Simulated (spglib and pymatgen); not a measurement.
```cif
data_Cu2O16P4Sr4
_chemical_formula_sum 'Sr4 Cu2 P4 O16'
_space_group_name_H-M_alt 'C2/m'
_space_group_IT_number 12
_space_group_name_Hall '-C 2y'
_cell_length_a 11.65146
_cell_length_b 5.13289
_cell_length_c 6.67946
_cell_angle_alpha 90.000
_cell_angle_beta 106.376
_cell_angle_gamma 90.000
loop_
_atom_site_label
_atom_site_type_symbol
_atom_site_symmetry_multiplicity
_atom_site_Wyckoff_symbol
_atom_site_fract_x
_atom_site_fract_y
_atom_site_fract_z
_atom_site_occupancy
Sr1 Sr 4 i 0.17057 0.00000 0.21670 1
Cu1 Cu 2 d 0.00000 0.50000 0.50000 1
P1 P 4 i 0.14249 0.00000 0.71013 1
O1 O 8 j 0.13072 0.24513 0.56350 1
O2 O 4 i 0.22870 0.50000 0.14154 1
O3 O 4 i 0.04968 0.00000 0.83235 1
```

**Question.** Decompose the zone-centre vibrations into irreducible representations and say which are IR or Raman active.

**Answer.** Point group 2/m, 13 atoms in the primitive cell, 39 modes. Γ = 11Ag + 7Bg + 8Au + 13Bu. Acoustic: Au + 2Bu. IR active: 7Au + 11Bu. Raman active: 11Ag + 7Bg. Silent: none. (Labels as in phonopy's character tables, standard setting.)

The structure is the DFT-relaxed one (GGA, GGA+U or r2SCAN) of Materials Project entry mp-10950. Worked out with spglib and pymatgen to 0.01 Å.
